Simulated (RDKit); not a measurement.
Job for RDKit: MMFF94 on C3H7F (SMILES CCCF), a point of a torsion scan.

```python
from rdkit import Chem
from rdkit.Chem import AllChem, rdDetermineBonds

blocks = [
'''11

C    -1.26282323   -0.23290668   -0.04899318
C    -0.01546582    0.64276275   -0.02012824
C     1.25091704   -0.18846530    0.12971900
F     1.38161028   -1.06601441   -0.92090515
H    -1.36638605   -0.78251702    0.88434528
H    -2.15120136    0.37672335   -0.19215843
H    -1.19738529   -0.94815198   -0.86500740
H     0.04862445    1.21553013   -0.94749851
H    -0.05923234    1.34465613    0.81405161
H     1.22238270   -0.79944221    1.03851340
H     2.14895145    0.43781332    0.12806508
''',
]
mol = None
for b in blocks:
    f = Chem.MolFromXYZBlock(b)
    rdDetermineBonds.DetermineBonds(f, charge=0)
    mol = f if mol is None else Chem.CombineMols(mol, f)
Chem.SanitizeMol(mol)
print(Chem.MolToSmiles(Chem.RemoveHs(mol)))
ff = AllChem.MMFFGetMoleculeForceField(mol, AllChem.MMFFGetMoleculeProperties(mol), nonBondedThresh=100.0, ignoreInterfragInteractions=False)
e = ff.CalcEnergy()
print(f'MMFF94 energy {e:.6f} kcal/mol')
```

Output:

```
CCCF
MMFF94 energy -2.274815 kcal/mol
```

The run finished.

Cost: around 0.05 core-seconds (rough).
